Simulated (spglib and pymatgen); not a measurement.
## Ba₂TbTaO₆ in Fm-3m

```cif
data_Ba8O24Ta4Tb4
_chemical_formula_sum 'Ba8 Tb4 Ta4 O24'
_space_group_name_H-M_alt 'Fm-3m'
_space_group_IT_number 225
_space_group_name_Hall '-F 4 2 3'
_cell_length_a 8.56002
_cell_length_b 8.56002
_cell_length_c 8.56002
_cell_angle_alpha 90.000
_cell_angle_beta 90.000
_cell_angle_gamma 90.000
loop_
_atom_site_label
_atom_site_type_symbol
_atom_site_symmetry_multiplicity
_atom_site_Wyckoff_symbol
_atom_site_fract_x
_atom_site_fract_y
_atom_site_fract_z
_atom_site_occupancy
Ba1 Ba 8 c 0.25000 0.25000 0.25000 1
Tb1 Tb 4 b 0.50000 0.50000 0.50000 1
Ta1 Ta 4 a 0.00000 0.00000 0.00000 1
O1 O 24 e 0.00000 0.00000 0.23518 1
```

Question: How many optical modes are there at Γ, of which symmetry, and which show in IR and Raman spectra?

Answer: Point group m-3m, 10 atoms in the primitive cell, 30 modes. Γ = A1g + Eg + T1g + 2T2g + 5T1u + T2u. Acoustic: T1u. IR active: 4T1u. Raman active: A1g + Eg + 2T2g. Silent: T1g + T2u. (Labels as in phonopy's character tables, standard setting.)

The structure is the DFT-relaxed one (GGA, GGA+U or r2SCAN) of Materials Project entry mp-1207065. Analysis: spglib and pymatgen, 0.01 Å.
